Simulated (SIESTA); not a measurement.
SIESTA 5.4.2, DFT, PBE, numerical atomic orbitals DZP, PseudoDojo PBE standard norm-conserving (rewritten from UPF to PSML): ZnS (from the phase in space group 156, mp-556775) (S16Zn16), 32 atoms. Basis and mesh were picked for this test and aren't claimed converged.

```
Property                                          Result
---------------------  ---------------------------------
cell                   3.81, 3.81, 49.85 Å; 90, 90, 120°
task                                                 scf
k mesh                                             6×6×1
PAO.BasisSize                                        DZP
PAO.EnergyShift                                  0.01 Ry
MeshCutoff                                        300 Ry
ElectronicTemperature                              300 K
MaxSCFIterations                                     200
SCF.DM.Tolerance                                  0.0001
Diag.ParallelOverK                                  true
SolutionMethod                          diagon (default)
Diag.Algorithm              Divide-and-Conquer (default)
SCF.H.Tolerance                       0.001 eV (default)
k-points                                              22
basis orbitals                                       512
electrons                                            416
real-space mesh                                36×36×540
```

Settings of this run: SCF.Mixer.Method = Pulay, SCF.Mixer.Weight = 0.02, SCF.Mixer.History = 6, SCF.Mixer.Variant = stable, SCF.Mix = Hamiltonian, SCF.Mixer.Restart = 0; 2 ranks.

```
iteration   FreeEng (eV)     dDmax  dHmax (eV)
---------  -------------  --------  ----------
1          -95478.137339  0.991883   35.127200
2          -95542.129054  0.090781   31.682919
3          -95765.793195  0.383293   10.613463
4          -95784.515652  0.167469    4.419566
5          -95783.687234  0.013189    4.916923
6          -95787.195318  0.073983    1.811390
7          -95787.653128  0.039444    0.191750
8          -95787.653185  0.004646    0.089303
9          -95787.653412  0.003105    0.080412
10         -95787.653966  0.002409    0.033784
11         -95787.653960  0.001398    0.038121
12         -95787.654049  0.001162    0.023823
13         -95787.654132  0.000671    0.002517
14         -95787.654133  0.000020    0.002434
15         -95787.654140  0.000306    0.001493
16         -95787.654143  0.000105    0.001469
17         -95787.654144  0.000064    0.001253
18         -95787.654144  0.000023    0.001116
19         -95787.654145  0.000119    0.000498
20         -95787.654145  0.000020    0.000444
```

It converged after 20 SCF iterations.

The cycle is slow. Which setting should be changed?

This is not unique; one that fits is SCF.Mixer.Weight = 0.25 (10 SCF iterations) or SCF.Mixer.Weight = 0.35 (10 SCF iterations), all else kept. The other changes of this size gave: SCF.Mixer.Weight = 0.05 (16); SCF.Mixer.Weight = 0.01 (19). The first change moves the result by: energy equal as printed, forces (largest component) 0.062 meV/Å, pressure under 0.001 GPa. Counts are of single runs.
